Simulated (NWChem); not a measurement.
Species: C$_{4}$H$_{5}$NO; SMILES Nc1ccco1

```xyz
11

N     -0.0357    -2.0281    -0.0722
C      0.0953    -0.6595    -0.0069
C      1.1738     0.1856     0.0127
C      0.6191     1.5082    -0.0054
C     -0.7306     1.3639    -0.0281
O     -1.0523     0.0368    -0.0306
H      0.7807    -2.5345     0.2459
H     -0.8893    -2.3775     0.3498
H      2.2230    -0.0978     0.0322
H      1.1667     2.4486     0.0043
H     -1.5667     2.0563    -0.0380
```
Atoms are numbered in this order, from 1.

Results from NWChem. Pople sets run with spherical d functions. Coordinates come from a PBE0/def2-SVP optimisation. GIAO values for the isolated, static molecule; σ is the absolute isotropic shielding.

For level B3LYP/IGLO-II:

```yaml
"σ C2 (ppm)": 22.2
"σ C4 (ppm)": 64.6
```

Problem. What are these values for level B3LYP/6-311G**?

Solution. 
| Item | Result |
|---|---|
| σ C2 (ppm) | 23.6 |
| σ C4 (ppm) | 66.3 |
